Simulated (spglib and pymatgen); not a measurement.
# YbCu2 structure problem

The cell below is in an arbitrary setting: basis, origin, orientation and order of atoms are not standard.

```cif
data_Cu8Yb4
_chemical_formula_sum 'Cu8 Yb4'
_space_group_name_H-M_alt 'P 1'
_space_group_IT_number 1
_cell_length_a 5.12748
_cell_length_b 9.88078
_cell_length_c 12.25610
_cell_angle_alpha 23.831
_cell_angle_beta 90.000
_cell_angle_gamma 105.038
loop_
_space_group_symop_operation_xyz
  'x, y, z'
loop_
_atom_site_label
_atom_site_type_symbol
_atom_site_fract_x
_atom_site_fract_y
_atom_site_fract_z
_atom_site_occupancy
Cu1 Cu 0.06151 0.48504 0.61408 1
Cu2 Cu 0.22931 0.81894 0.78018 1
Cu3 Cu 0.14541 0.15199 0.69713 1
Cu4 Cu 0.72846 0.31809 0.28103 1
Cu5 Cu 0.72846 0.81894 0.78018 1
Cu6 Cu 0.64541 0.15199 0.19713 1
Cu7 Cu 0.56236 0.48504 0.61408 1
Cu8 Cu 0.56236 0.98589 0.11323 1
Yb1 Yb 0.87263 0.60644 0.30324 1
Yb2 Yb 0.41818 0.69754 0.09103 1
Yb3 Yb 0.25151 0.36420 0.92436 1
Yb4 Yb 0.03930 0.93978 0.46991 1
```

### Question
Determine the space group and list the independent atoms.

### Answer
Hexagonal, point group 6/mmm, Pearson symbol hP12; the primitive cell holds 12 atoms. Sites, in one of the equivalent choices of origin:

Space group P6₃/mmc (No. 194); a = b = 5.1275 Å, c = 8.4462 Å, α = β = 90.00°, γ = 120.00°

| atom | site | symmetry | x | y | z |
|---|---|---|---|---|---|
| Yb | 4f | 3m. | 0.3333 | 0.6667 | 0.0606 |
| Cu | 2a | -3m. | 0.0000 | 0.0000 | 0.0000 |
| Cu | 6h | mm2 | 0.3339 | 0.1669 | 0.2500 |

Coordinates from mp-1103426 of the Materials Project (computed, not measured). By spglib and pymatgen, symprec 0.01 Å.
